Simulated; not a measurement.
# oligo(phenylene ethynylene) of 2 rings with amine ends, between Au (111) faces with adatoms

Where do the molecule's levels lie against the Fermi level, and what passes?

Method: DFT PBE, plane waves, PAW; relaxation of a junction, electrodes held but for their tips, in the first sound run; inputs show where later runs differ.

### Step 1. The structure

The cell holds 102 atoms: 74 Au, 2 N, 14 C and 12 H. Cell: a = 8.825 Å, b = 8.825 Å, c = 34.840 Å, α = 90.0°, β = 90.0°, γ = 60.0°. Electrodes: Au (111) 3x3 face with an adatom; the apex atoms were set 13.560 Å apart; the free molecule is Nc1ccc(C#Cc2ccc(N)cc2)cc1. Regions: lower lead, 37 atoms (37 Au); bridge, 28 atoms (2 N, 14 C and 12 H); upper lead, 37 atoms (37 Au). The structure is stacked along c, and the current runs across the ab planes.

### Step 2. Relaxing the junction

The bridge and the electrodes' tips relax, while 72 atoms stay at the lead's spacing, so that the ends still repeat as a lead.

input.yaml

```yaml
crystal:
  lattice:
    - [8.8246926292, 0.0, 0.0]
    - [4.4123463146, 7.6424079975, 0.0]
    - [0.0, 0.0, 34.8398195407]
  atoms:
    - { symbol: Au, position: [0.722222222, 0.722222222, 0.0] }
    - { symbol: Au, position: [0.722222222, 0.055555556, 0.0] }
    - { symbol: Au, position: [0.722222222, 0.388888889, 0.0] }
    - { symbol: Au, position: [0.055555556, 0.722222222, 0.0] }
    - { symbol: Au, position: [0.055555556, 0.055555556, 0.0] }
    - { symbol: Au, position: [0.055555556, 0.388888889, 0.0] }
    - { symbol: Au, position: [0.388888889, 0.722222222, 0.0] }
    - { symbol: Au, position: [0.388888889, 0.055555556, 0.0] }
    - { symbol: Au, position: [0.388888889, 0.388888889, 0.0] }
    - { symbol: Au, position: [0.833333333, 0.833333333, 0.068937703] }
    - { symbol: Au, position: [0.833333333, 0.166666667, 0.068937703] }
    - { symbol: Au, position: [0.833333333, 0.5, 0.068937703] }
    - { symbol: Au, position: [0.166666667, 0.833333333, 0.068937703] }
    - { symbol: Au, position: [0.166666667, 0.166666667, 0.068937703] }
    - { symbol: Au, position: [0.166666667, 0.5, 0.068937703] }
    - { symbol: Au, position: [0.5, 0.833333333, 0.068937703] }
    - { symbol: Au, position: [0.5, 0.166666667, 0.068937703] }
    - { symbol: Au, position: [0.5, 0.5, 0.068937703] }
    - { symbol: Au, position: [0.944444444, 0.944444444, 0.137875405] }
    - { symbol: Au, position: [0.944444444, 0.277777778, 0.137875405] }
    - { symbol: Au, position: [0.944444444, 0.611111111, 0.137875405] }
    - { symbol: Au, position: [0.277777778, 0.944444444, 0.137875405] }
    - { symbol: Au, position: [0.277777778, 0.277777778, 0.137875405] }
    - { symbol: Au, position: [0.277777778, 0.611111111, 0.137875405] }
    - { symbol: Au, position: [0.611111111, 0.944444444, 0.137875405] }
    - { symbol: Au, position: [0.611111111, 0.277777778, 0.137875405] }
    - { symbol: Au, position: [0.611111111, 0.611111111, 0.137875405] }
    - { symbol: Au, position: [0.055555556, 0.055555556, 0.206813108] }
    - { symbol: Au, position: [0.055555556, 0.388888889, 0.206813108] }
    - { symbol: Au, position: [0.055555556, 0.722222222, 0.206813108] }
[... 7 lines left out ...]
    - { symbol: "N", position: [0.435807421, 0.301103958, 0.291420749] }
    - { symbol: C, position: [0.469851191, 0.289753242, 0.330857725] }
    - { symbol: C, position: [0.639392541, 0.181162902, 0.344611996] }
    - { symbol: C, position: [0.678081498, 0.180372641, 0.383570413] }
    - { symbol: C, position: [0.548091347, 0.292803302, 0.408969156] }
    - { symbol: C, position: [0.38038152, 0.407235248, 0.395216096] }
    - { symbol: C, position: [0.342642127, 0.407309087, 0.356220693] }
    - { symbol: C, position: [0.587247385, 0.292679158, 0.448797687] }
    - { symbol: C, position: [0.620068714, 0.292679258, 0.482264685] }
    - { symbol: C, position: [0.659101518, 0.292803534, 0.522093153] }
    - { symbol: C, position: [0.712379124, 0.407235977, 0.535846003] }
    - { symbol: C, position: [0.750046012, 0.407309767, 0.574841327] }
    - { symbol: C, position: [0.740394347, 0.289753438, 0.600204422] }
    - { symbol: C, position: [0.679443703, 0.181162477, 0.586450365] }
    - { symbol: C, position: [0.64154364, 0.180372298, 0.54749203] }
    - { symbol: "N", position: [0.763088377, 0.301104357, 0.639641339] }
    - { symbol: H, position: [0.515909672, 0.189876851, 0.276753001] }
    - { symbol: H, position: [0.307769561, 0.348572216, 0.284898091] }
    - { symbol: H, position: [0.743318252, 0.09580355, 0.325078724] }
    - { symbol: H, position: [0.810298648, 0.0930102, 0.393740962] }
    - { symbol: H, position: [0.27869758, 0.49810704, 0.414538441] }
    - { symbol: H, position: [0.21248836, 0.500331519, 0.345847576] }
    - { symbol: H, position: [0.723189651, 0.498108488, 0.516523561] }
    - { symbol: H, position: [0.787176776, 0.500332856, 0.585214294] }
    - { symbol: H, position: [0.660878202, 0.095802991, 0.605983758] }
    - { symbol: H, position: [0.596688745, 0.093009785, 0.537321681] }
    - { symbol: H, position: [0.794213772, 0.189877325, 0.654309172] }
    - { symbol: H, position: [0.843657789, 0.348573032, 0.646163817] }
[... 29 lines left out ...]
    - { symbol: Au, position: [0.611111111, 0.944444444, 0.931062297] }
    - { symbol: Au, position: [0.611111111, 0.277777778, 0.931062297] }
    - { symbol: Au, position: [0.944444444, 0.611111111, 0.931062297] }
    - { symbol: Au, position: [0.944444444, 0.944444444, 0.931062297] }
    - { symbol: Au, position: [0.944444444, 0.277777778, 0.931062297] }
    - { symbol: Au, position: [0.277777778, 0.611111111, 0.931062297] }
    - { symbol: Au, position: [0.277777778, 0.944444444, 0.931062297] }
    - { symbol: Au, position: [0.277777778, 0.277777778, 0.931062297] }
kpoints:
  mp_grid: { grid: [2, 2, 1] }
scf:
  occupations: { method: fermi_dirac, width: 0.1 }
hamiltonian:
  xc: pbe
relax:
  constraints:
    - { sites: [0, 1, 2, 3, 4, 5, 6, 7, 8, 9, 10, 11, 12, 13, 14, 15, 16, 17, 18, 19, 20, 21, 22, 23, 24, 25, 26, 27, 28, 29, 30, 31, 32, 33, 34, 35, 66, 67, 68, 69, 70, 71, 72, 73, 74, 75, 76, 77, 78, 79, 80, 81, 82, 83, 84, 85, 86, 87, 88, 89, 90, 91, 92, 93, 94, 95, 96, 97, 98, 99, 100, 101] }
  f_tol: 0.05
  max_steps: 35
```

Command:

```sh
$ dft run input.yaml --threads 16 --pin off --max-ram 61440MiB --backend cuda --events-out ev --progress --plain --runs-dir out --max-vram 78GiB
```

Numbers of over 12 decimals in the logs are rounded to 6 here.

The program printed:

```text
Engine: dft, aarch64-unknown-linux-gnu
Pseudopotentials: kind: paw
Pseudopotential: Au, paw, valence charge 19, recommended cutoff 420 eV (normal), Au.paw
Pseudopotential: N, paw, valence charge 5, recommended cutoff 420 eV (normal), N.paw
Pseudopotential: C, paw, valence charge 4, recommended cutoff 420 eV (normal), C.paw
Pseudopotential: H, paw, valence charge 1, recommended cutoff 420 eV (normal), H.paw
Functional definition: PBE
  parameter kappa = 0.804
  parameter beta = 0.066725
  exchange = pbe_x(kappa = kappa, mu = beta*pi^2/3)
  correlation = pbe_c(beta = beta)
[...]
Crystal: 102 atoms, lattice volume = 2349.664 Å³
Basis set: ecut = 420 eV, 45915 PW (Γ), exchange–correlation on 120×120×480 points (8 copies of the dense FFT grid, shifted against one another)
Bands: 891, of which v1, the nominal top of the filled ones, is band 742 counted from 1 (741 counted from 0)
Symmetry: 1 space group operations
Space group: P1 (ITA 1), of the structure as read, at distance tolerance 1.3e-4 Å
k-points: 4
Non-local potential: Au, projectors of the file, l = 0: 3, l = 1: 2, l = 2: 2, l = 3: 1
Non-local potential: N, projectors of the file, l = 0: 2, l = 1: 2, l = 2: 1
Non-local potential: C, projectors of the file, l = 0: 2, l = 1: 2, l = 2: 1
Non-local potential: H, projectors of the file, l = 0: 2, l = 1: 1
PAW form: soft (Blöchl's): semilocal exchange-correlation on the pseudo side does not see the compensation charge
PAW one-centre angular grid: Au, 590 points (default); XC on 64 Gauss nodes
PAW one-centre angular grid: N, 110 points (default); XC on 64 Gauss nodes
PAW one-centre angular grid: C, 110 points (default); XC on 64 Gauss nodes
PAW one-centre angular grid: H, 110 points (default); XC on 64 Gauss nodes
Initial density: superposition of atomic densities (neutral atoms: chi_scale 0, normalization atom), corrected by the library's trained network
Initial wavefunctions: pseudopotential atomic-orbital guess
[...]
Functional: x = pbe(κ = 0.804, μ = 0.219515), c = pbe(β = 0.066725)
SCF iter   1: F=—  HF=-977511.382891 eV  |F-HF|=—  |Δ(HF+E_count)|=         —  Δρ=4.01e-3  dr2=9.00e0  ethr=1.77e-3  ⟨swp⟩=5.0  Hψ=12475  notcnv=0  defer=417
preconditioner: auto → LDOS  [metal: Δε(μ)=0.134 eV  Ē_g=9.074 eV  σ=0.100 eV  W_gap=0.30  n_scr=676 (ndim 8)  ℏωp=22.9 eV  f_vac=0.335  D(μ)=40.90/eV (n_scr^D=228)  β→1.0]
SCF iter   2: F=—  HF=-977511.404743 eV  |F-HF|=—  |Δ(HF+E_count)|=   2.19e-2  Δρ=4.40e-3  dr2=1.15e0  ethr=6.06e-4  ⟨swp⟩=2.0  Hψ=6003  notcnv=0  defer=430
[...]
SCF iter   7: F=-977511.156024 eV  HF=-977511.156063 eV  |F-HF|=3.92e-5  |Δ(HF+E_count)|=   3.69e-5  Δρ=2.58e-5  dr2=4.63e-5  ethr=4.21e-9  ⟨swp⟩=2.2  Hψ=10436  notcnv=0
SCF 1 converged in 7 iterations: F = -977511.156024 eV  dr2 = 4.63e-5
  greatest PAW one-centre occupation: 1.000 electrons in one spin orbital (limit 2), on the Au atom at site 67 (counted from 0), in its partial waves of l = 0
relax step   1: F+E_penalty+E_count = -977511.15602402 eV  Δ(F+E_penalty+E_count) = +0.000e0 eV  max|allowed force component| = 1.879e0 eV/Å  Δτ_max = 0.0000 Å  (7 SCF iters, dr2 threshold 6.25e-5 eV, accepted)
[...]
preconditioner: auto → LDOS  [metal: Δε(μ)=0.128 eV  Ē_g=9.178 eV  σ=0.100 eV  W_gap=0.30  n_scr=676 (ndim 8)  ℏωp=22.9 eV  f_vac=0.336  D(μ)=37.49/eV (n_scr^D=216)  β→1.0]
[...]
SCF 2 converged in 6 iterations: F = -977511.495755 eV  dr2 = 1.05e-5
relax step   2: F+E_penalty+E_count = -977511.49575467 eV  Δ(F+E_penalty+E_count) = -3.397e-1 eV  max|allowed force component| = 5.762e-1 eV/Å  Δτ_max = 0.1934 Å  (6 SCF iters, dr2 threshold 1.00e-4 eV, accepted)
[...]
SCF 3 converged in 7 iterations: F = -977511.629686 eV  dr2 = 1.28e-5
relax step   3: F+E_penalty+E_count = -977511.62968622 eV  Δ(F+E_penalty+E_count) = -1.339e-1 eV  max|allowed force component| = 2.058e-1 eV/Å  Δτ_max = 0.1751 Å  (7 SCF iters, dr2 threshold 2.07e-5 eV, accepted)
[...]
relax step   4: F+E_penalty+E_count = -977511.69778867 eV  Δ(F+E_penalty+E_count) = -6.810e-2 eV  max|allowed force component| = 2.652e-1 eV/Å  Δτ_max = 0.1952 Å  (8 SCF iters, dr2 threshold 3.98e-6 eV, accepted)
[...]
relax step   7: F+E_penalty+E_count = -977511.81678495 eV  Δ(F+E_penalty+E_count) = -3.635e-2 eV  max|allowed force component| = 2.349e-1 eV/Å  Δτ_max = 0.1944 Å  (7 SCF iters, dr2 threshold 9.98e-6 eV, accepted)
[...]
relax step  12: F+E_penalty+E_count = -977511.91178320 eV  Δ(F+E_penalty+E_count) = -7.642e-3 eV  max|allowed force component| = 1.468e-1 eV/Å  Δτ_max = 0.1723 Å  (8 SCF iters, dr2 threshold 5.45e-6 eV, accepted)
[...]
relax step  17: F+E_penalty+E_count = -977511.92774514 eV  Δ(F+E_penalty+E_count) = -2.723e-3 eV  max|allowed force component| = 1.009e-1 eV/Å  Δτ_max = 0.1310 Å  (7 SCF iters, dr2 threshold 4.35e-6 eV, accepted)
[...]
relax step  22: F+E_penalty+E_count = -977511.93797682 eV  Δ(F+E_penalty+E_count) = -1.443e-3 eV  max|allowed force component| = 8.071e-2 eV/Å  Δτ_max = 0.0420 Å  (7 SCF iters, dr2 threshold 8.89e-6 eV, accepted)
[...]
relax step  27: F+E_penalty+E_count = -977511.95027491 eV  Δ(F+E_penalty+E_count) = -3.120e-3 eV  max|allowed force component| = 5.367e-2 eV/Å  Δτ_max = 0.1658 Å  (8 SCF iters, dr2 threshold 4.21e-6 eV, accepted)
[...]
SCF 30 converged in 8 iterations: F = -977511.954497 eV  dr2 = 6.07e-7
[...]
relax step  32: F+E_penalty+E_count = -977511.95509001 eV  Δ(F+E_penalty+E_count) = -5.930e-4 eV  max|allowed force component| = 2.212e-2 eV/Å  Δτ_max = 0.0888 Å  (9 SCF iters, accepted)
[...]
- { symbol: C, position: [0.559556, 0.221224, 0.405891] }
    - { symbol: C, position: [0.491396, 0.255053, 0.369087] }
    - { symbol: C, position: [0.802617, 0.123397, 0.450004] }
    - { symbol: C, position: [0.826428, 0.146061, 0.483510] }
    - { symbol: C, position: [0.823447, 0.214754, 0.520446] }
    - { symbol: C, position: [0.734529, 0.398841, 0.524077] }
    - { symbol: C, position: [0.712486, 0.477028, 0.559629] }
    - { symbol: C, position: [0.779300, 0.372875, 0.592467] }
    - { symbol: C, position: [0.871929, 0.190245, 0.589314] }
    - { symbol: C, position: [0.894148, 0.111858, 0.553563] }
    - { symbol: N, position: [0.743174, 0.454060, 0.629042] }
    - { symbol: H, position: [0.613148, 0.162694, 0.279042] }
    - { symbol: H, position: [0.412855, 0.261820, 0.297237] }
    - { symbol: H, position: [0.873368, 0.058022, 0.318206] }
    - { symbol: H, position: [0.995504, -0.00206192, 0.384282] }
    - { symbol: H, position: [0.472390, 0.267164, 0.430629] }
    - { symbol: H, position: [0.349973, 0.327794, 0.364681] }
    - { symbol: H, position: [0.681260, 0.478943, 0.498441] }
    - { symbol: H, position: [0.640959, 0.619345, 0.562179] }
    - { symbol: H, position: [0.924493, 0.109993, 0.615028] }
    - { symbol: H, position: [0.964409, -0.030223, 0.551117] }
    - { symbol: H, position: [0.832256, 0.379716, 0.649800] }
    - { symbol: H, position: [0.734433, 0.573927, 0.628632] }
    - { symbol: Au, position: [0.490833, 0.511511, 0.663014] }
    - { symbol: Au, position: [0.277777778, 0.277778, 0.724249] }
    - { symbol: Au, position: [0.277777778, 0.611111, 0.724249] }
    - { symbol: Au, position: [0.277778, 0.944444, 0.724249] }
    - { symbol: Au, position: [0.611111111, 0.277778, 0.724249] }
    - { symbol: Au, position: [0.611111111, 0.611111, 0.724249] }
    - { symbol: Au, position: [0.611111111, 0.944444, 0.724249] }
    - { symbol: Au, position: [0.944444, 0.277778, 0.724249] }
    - { symbol: Au, position: [0.944444, 0.611111, 0.724249] }
    - { symbol: Au, position: [0.944444, 0.944444, 0.724249] }
    - { symbol: Au, position: [0.388888889, 0.388889, 0.793187] }
    - { symbol: Au, position: [0.388889, 0.722222, 0.793187] }
    - { symbol: Au, position: [0.388888889, 0.055555556, 0.793187] }
    - { symbol: Au, position: [0.722222, 0.388889, 0.793187] }
    - { symbol: Au, position: [0.722222, 0.722222, 0.793187] }
    - { symbol: Au, position: [0.722222, 0.055555556, 0.793187] }
    - { symbol: Au, position: [0.055556, 0.388889, 0.793187] }
    - { symbol: Au, position: [0.055556, 0.722222, 0.793187] }
    - { symbol: Au, position: [0.055556, 0.055555556, 0.793187] }
    - { symbol: Au, position: [0.5, 0.5, 0.862125] }
    - { symbol: Au, position: [0.500000, 0.833333, 0.862125] }
    - { symbol: Au, position: [0.5, 0.166667, 0.862125] }
    - { symbol: Au, position: [0.833333, 0.5, 0.862125] }
    - { symbol: Au, position: [0.833333, 0.833333, 0.862125] }
    - { symbol: Au, position: [0.833333, 0.166667, 0.862125] }
    - { symbol: Au, position: [0.166666667, 0.5, 0.862125] }
    - { symbol: Au, position: [0.166666667, 0.833333, 0.862125] }
    - { symbol: Au, position: [0.166666667, 0.166667, 0.862125] }
    - { symbol: Au, position: [0.611111111, 0.611111, 0.931062] }
    - { symbol: Au, position: [0.611111111, 0.944444, 0.931062] }
    - { symbol: Au, position: [0.611111111, 0.277778, 0.931062] }
    - { symbol: Au, position: [0.944444, 0.611111, 0.931062] }
    - { symbol: Au, position: [0.944444, 0.944444, 0.931062] }
    - { symbol: Au, position: [0.944444, 0.277778, 0.931062] }
    - { symbol: Au, position: [0.277777778, 0.611111, 0.931062] }
    - { symbol: Au, position: [0.277778, 0.944444, 0.931062] }
    - { symbol: Au, position: [0.277777778, 0.277778, 0.931062] }
```

Elapsed: 63 s, on 1 × NVIDIA GB200 with 16 threads of Arm Neoverse V2, shared host; peak memory 2 GiB.

Relaxation path (22 of 32):

| step | energy less that of the first step (eV) | largest force component (eV/Å) |
| --- | --- | --- |
| 1 | 0.0000 | 1.8788 |
| 2 | -0.3397 | 0.5762 |
| 4 | -0.5418 | 0.2652 |
| 5 | -0.5848 | 0.1445 |
| 7 | -0.6608 | 0.2349 |
| 8 | -0.6863 | 0.3227 |
| 10 | -0.7257 | 0.3064 |
| 11 | -0.7481 | 0.1504 |
| 13 | -0.7607 | 0.1039 |
| 14 | -0.7650 | 0.0462 |
| 16 | -0.7690 | 0.0662 |
| 17 | -0.7717 | 0.1009 |
| 19 | -0.7781 | 0.0413 |
| 20 | -0.7781 | 0.0417 |
| 22 | -0.7820 | 0.0807 |
| 23 | -0.7850 | 0.0669 |
| 25 | -0.7897 | 0.1193 |
| 26 | -0.7911 | 0.0880 |
| 28 | -0.7960 | 0.0676 |
| 29 | -0.7968 | 0.0616 |
| 31 | -0.7985 | 0.0399 |
| 32 | -0.7991 | 0.0221 |

The atoms that moved most (Å):

| atom | dx | dy | dz | length |
| --- | --- | --- | --- | --- |
| H63 | 2.701 | -0.942 | 0.481 | 2.901 |
| H62 | 2.389 | 0.108 | 0.315 | 2.412 |
| C52 | 1.927 | -0.524 | 0.212 | 2.008 |
| H58 | 0.690 | -1.765 | 0.561 | 1.976 |
| H64 | 1.173 | 1.451 | -0.157 | 1.873 |
| H65 | 0.030 | 1.722 | -0.611 | 1.828 |
| C51 | 1.739 | 0.069 | 0.100 | 1.743 |
| C45 | 1.154 | -1.294 | 0.042 | 1.734 |

Numbers from this step:

| Item | Value |
| --- | --- |
| energy at zero smearing | -977511.3516 eV |

The largest force component on a free atom ends at 0.022 eV/Å, under the limit of 0.05. The apex atoms end 13.75 Å apart, and their nearest bridge atoms lie at 2.39 Å (Au–N) and 2.34 Å (Au–N).

(Part 1 of 3 ends here.)

[Logs are printed without paths, hosts, clocks, repeated set-up lines and the standing remarks that a program may print on its own settings, such as how far it seeks lower states.]

[Hosts, paths, dates, database ids (printed as entryN), source tags and the programs' standing remarks are cut or masked in the printed files.]
